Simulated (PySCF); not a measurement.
Gas-phase reaction: 2 InCl + F2 = 2 InF + 2 Cl

Computed with PySCF and rigid-rotor harmonic-oscillator thermochemistry at 1 bar. † marks an energy on the PBE0/def2-TZVP geometry and frequencies. MP2 freezes the core. Open shells (unrestricted): Cl (multiplicity 2, electronic degeneracy 6); the rest are closed-shell singlets. Spin-orbit splitting is ignored; it lowers the true energy and changes the entropy of Cl. B3LYP is the form with VWN-RPA correlation. In: scalar-relativistic def2 core potential, no spin-orbit coupling. MP2 isn't extrapolated to the basis-set limit; its ΔH°(298 K) is -69.2 kJ in def2-SVP and -38.7 kJ in def2-TZVPP. The harmonic model lacks anharmonicity and excited electronic states, which grow with temperature; levels with a mode under 35 cm⁻¹ are left out.

ΔH° and ΔS° at 298 K: B3LYP/def2-TZVP† -44 kJ, 110 J/K; HF/def2-TZVP† -194 kJ, 110 J/K; M06-2X/def2-TZVP† -32 kJ, 110 J/K; MP2/def2-SVP† -69 kJ, 110 J/K; PBE/def2-TZVP† 8 kJ, 110 J/K; PBE0/def2-QZVP† -23 kJ, 110 J/K.

Q: With the heat capacities included, give log10 K (1 bar) at 600, 800, 1000, 1400, 2500 K from B3LYP/def2-TZVP†, HF/def2-TZVP†, M06-2X/def2-TZVP†, MP2/def2-SVP†, PBE/def2-TZVP†, PBE0/def2-QZVP†.

A: 
| T (K) | B3LYP/def2-TZVP† | HF/def2-TZVP† | M06-2X/def2-TZVP† | MP2/def2-SVP† | PBE/def2-TZVP† | PBE0/def2-QZVP† |
|---|---|---|---|---|---|---|
| 600 | 9.7 | 22.8 | 8.6 | 11.9 | 5.1 | 7.9 |
| 800 | 8.8 | 18.6 | 8.0 | 10.4 | 5.4 | 7.4 |
| 1000 | 8.3 | 16.1 | 7.6 | 9.6 | 5.5 | 7.2 |
| 1400 | 7.7 | 13.3 | 7.2 | 8.6 | 5.7 | 6.9 |
| 2500 | 7.1 | 10.2 | 6.8 | 7.6 | 6.0 | 6.7 |
